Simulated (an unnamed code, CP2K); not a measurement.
A CP2K input for a self-consistent single point of HfNi (P1, 4 atoms in the cell) (DFT PBEsol, GPW, DZVP-MOLOPT-SR-GTH basis, GTH-PBE potentials (GTH_POTENTIALS)):

```
&GLOBAL
  PROJECT calc
  RUN_TYPE ENERGY_FORCE
  PRINT_LEVEL LOW
&END GLOBAL
&FORCE_EVAL
  METHOD Quickstep
  STRESS_TENSOR ANALYTICAL
  &DFT
    BASIS_SET_FILE_NAME BASIS_MOLOPT
    POTENTIAL_FILE_NAME GTH_POTENTIALS
    &QS
      METHOD GPW
      EPS_DEFAULT 1E-10
    &END QS
    &MGRID
      CUTOFF 600
      REL_CUTOFF 40
      NGRIDS 5
    &END MGRID
    &SCF
      SCF_GUESS ATOMIC
      EPS_SCF 1E-7
      MAX_SCF 100
      ADDED_MOS 11
      &DIAGONALIZATION
        ALGORITHM STANDARD
      &END DIAGONALIZATION
      &MIXING
        METHOD BROYDEN_MIXING
        ALPHA 0.2
        NBUFFER 8
      &END MIXING
      &SMEAR ON
        METHOD FERMI_DIRAC
        ELECTRONIC_TEMPERATURE [K] 1160.45
      &END SMEAR
    &END SCF
    &KPOINTS
      SCHEME MONKHORST-PACK 6 6 5
      GAMMA_CENTERED T
    &END KPOINTS
    &XC
      &XC_FUNCTIONAL
        &PBE
          PARAMETRIZATION PBESOL
        &END PBE
      &END XC_FUNCTIONAL
    &END XC
    &PRINT
      &MO
        EIGENVALUES T
        OCCUPATION_NUMBERS T
        NDIGITS 8
        FILENAME mo
        &EACH
          QS_SCF 0
        &END EACH
        ADD_LAST NUMERIC
      &END MO
      &MULLIKEN OFF
      &END MULLIKEN
    &END PRINT
  &END DFT
  &SUBSYS
    &CELL
      ABC 5.17100300 5.17100297 4.03489000
      ALPHA_BETA_GAMMA 90.00000000 90.00000000 143.93004167
      PERIODIC XYZ
    &END CELL
    &COORD
      SCALED
      Hf       0.85959500     0.13978400     0.74520900
      Hf       0.14608100     0.86198000     0.24917500
      Ni       0.57668600     0.40885900     0.75596300
      Ni       0.41763900     0.58937700     0.24965300
    &END COORD
    &KIND Hf
      BASIS_SET DZVP-MOLOPT-SR-GTH
      POTENTIAL GTH-PBE-q12
    &END KIND
    &KIND Ni
      BASIS_SET DZVP-MOLOPT-SR-GTH
      POTENTIAL GTH-PBE-q18
    &END KIND
  &END SUBSYS
  &PRINT
    &FORCES ON
    &END FORCES
    &STRESS_TENSOR ON
    &END STRESS_TENSOR
  &END PRINT
&END FORCE_EVAL
```

Translate this input to the unnamed code.

This is the input that was run; spellings and numerical settings could be chosen otherwise.

Input for the unnamed code:
```yaml
crystal:
  lattice:
    - [1.600930, -4.916940, 0.000000]
    - [1.600930, 4.916940, 0.000000]
    - [0.000000, 0.000000, 4.034890]
  atoms:
    - { symbol: Hf, position: [0.859595, 0.139784, 0.745209] }
    - { symbol: Hf, position: [0.146081, 0.861980, 0.249175] }
    - { symbol: Ni, position: [0.576686, 0.408859, 0.755963] }
    - { symbol: Ni, position: [0.417639, 0.589377, 0.249653] }
kpoints:
  mp_grid: { grid: [6, 6, 5] }
hamiltonian:
  xc: pbesol
  pseudopotentials: { paw: { folder: ./paw }, kind: paw }
scf:
  occupations: { method: fermi_dirac, width: 0.1 eV }
output:
  forces: true
  eigenvalues: true
  stress: true
```

Basis, cutoffs, solver keys and any potentials are the target program's own. This input uses DFT, PBEsol, plane waves, PAW files made with PBE.

The starting cell comes from a database of computed structures (which also holds hypothetical and non-ambient phases and stackings), without a prior relaxation at this level. Its atoms were displaced at random from the sites of space group no. 63.
